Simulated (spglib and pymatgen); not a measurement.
## Nd(Co₂B)₆ in R-3m

Space group R-3m, hexagonal axes (No. 166); a = 9.3872 Å, b = 9.3872 Å, c = 7.3835 Å, α = 90.00°, β = 90.00°, γ = 120.00°

| atom | site | symmetry | x | y | z |
|---|---|---|---|---|---|
| Nd | 3a | -3m | 0.0000 | 0.0000 | 0.0000 |
| Co | 18h | .m | 0.0914 | 0.1828 | 0.3691 |
| Co | 18g | .2 | 0.3665 | 0.3665 | 0.5000 |
| B | 18h | .m | 0.1854 | 0.3709 | 0.0443 |

**Question.** Decompose the zone-centre vibrations into irreducible representations and say which are IR or Raman active.

**Answer.** Point group -3m, 19 atoms in the primitive cell, 57 modes. Γ = 5A1g + 4A2g + 9Eg + 3A1u + 7A2u + 10Eu. Acoustic: A2u + Eu. IR active: 6A2u + 9Eu. Raman active: 5A1g + 9Eg. Silent: 4A2g + 3A1u. (Labels as in phonopy's character tables, standard setting.)

Coordinates from mp-1105815 of the Materials Project (computed, not measured). Worked out with spglib and pymatgen to 0.01 Å.
